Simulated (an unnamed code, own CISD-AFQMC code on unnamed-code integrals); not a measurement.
H3BN, SMILES `[BH-]N` (excited triplet) (charge -1, multiplicity 3). This triplet is an excited state, 1.18 eV above the relaxed singlet at the level frozen-core CCSD(T)/aug-cc-pVTZ // PBE0-D3(BJ)/def2-TZVPD (unnamed code).

Cartesian coordinates (Å):
```xyz
5

B      0.8683    -0.0179     0.4378
N     -0.5888     0.0060     0.2324
H      1.7803    -0.0220    -0.3674
H     -1.0421    -0.8125    -0.1610
H     -1.0177     0.8463    -0.1418
```
Charge -1, spin multiplicity 3.

Frozen-core correlation energies in aug-cc-pVDZ at a geometry from PBE0-D3(BJ)/def2-TZVPD, on an HF energy of -80.79346 Ha (<S^2> = 2.01). Wave-function levels are from the unnamed code, the walk from an own CISD-AFQMC code on the unnamed code integrals (time step 0.005/Ha, trial state from CCSD amplitudes, largest double 0.04).

```csv
level,correlation energy (mHa)
MP2,-269.0
CCSD,-293.1
CCSD(T),-303.1
```

**Question.** What correlation energy does phaseless AFQMC give, and where does it lie among these levels?

**Answer.** -304.4 ± 0.3 mHa (one standard error). AFQMC minus each level: MP2 -35.4 mHa, CCSD -11.2 mHa, CCSD(T) -1.3 mHa.
